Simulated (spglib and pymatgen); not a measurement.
## Nd2MoO6: a form to analyse

```cif
data_Mo8Nd16O48
_chemical_formula_sum 'Nd16 Mo8 O48'
_space_group_name_H-M_alt 'I41/acd :1'
_space_group_IT_number 142
_space_group_name_Hall 'I 4bw 2aw -1bw'
_cell_length_a 5.73805
_cell_length_b 5.73805
_cell_length_c 32.00995
_cell_angle_alpha 90.000
_cell_angle_beta 90.000
_cell_angle_gamma 90.000
loop_
_atom_site_label
_atom_site_type_symbol
_atom_site_symmetry_multiplicity
_atom_site_Wyckoff_symbol
_atom_site_fract_x
_atom_site_fract_y
_atom_site_fract_z
_atom_site_occupancy
Nd1 Nd 16 d 0.00000 0.00000 0.16261 1
Mo1 Mo 8 a 0.00000 0.00000 0.00000 1
O1 O 16 e 0.25000 0.24364 0.12500 1
O2 O 32 g 0.32609 0.33104 0.03634 1
```

### Question
List the strongest reflections for Cu Kα1 radiation (λ = 1.54056 Å).

### Answer
Simulated powder pattern, Cu Kα1, λ = 1.54056 Å (kinematic, ideal powder, no thermal factors, no anomalous dispersion; the 30 strongest lines at most, above 1 %, up to 2θ = 90°):

```csv
2θ (°),d (Å),I/Imax (%),hkl
11.05,8.002,4.8,(004)
27.60,3.230,100,(116)
31.15,2.869,24,(200)
33.14,2.701,1.5,(204)
33.57,2.667,7.7,(0 0 12)
35.70,2.513,4.4,(1 1 10)
44.63,2.029,17,(220)
45.29,2.001,1.1,(0 0 16)
46.12,1.967,1.3,(224)
46.44,1.954,30,(2 0 12)
53.28,1.718,30,(316)
55.99,1.641,1.7,(2 0 16)
56.45,1.629,11,(1 1 18)
56.98,1.615,9.4,(2 2 12)
58.41,1.579,1.3,(3 1 10)
64.95,1.435,4.4,(400)
68.45,1.370,1.2,(1 1 22)
70.55,1.334,1.7,(0 0 24)
71.97,1.311,6.6,(336)
73.79,1.283,5.5,(420)
74.67,1.270,11,(3 1 18)
75.13,1.263,5.1,(4 0 12)
79.12,1.209,2.8,(2 0 24)
83.55,1.156,8.7,(4 2 12)
85.47,1.135,1.5,(3 1 22)
87.44,1.114,3.5,(2 2 24)
88.78,1.101,7.7,(516)
```

The structure is the DFT-relaxed one (GGA, GGA+U or r2SCAN) of Materials Project entry mp-18494. Analysis: spglib and pymatgen, 0.01 Å.
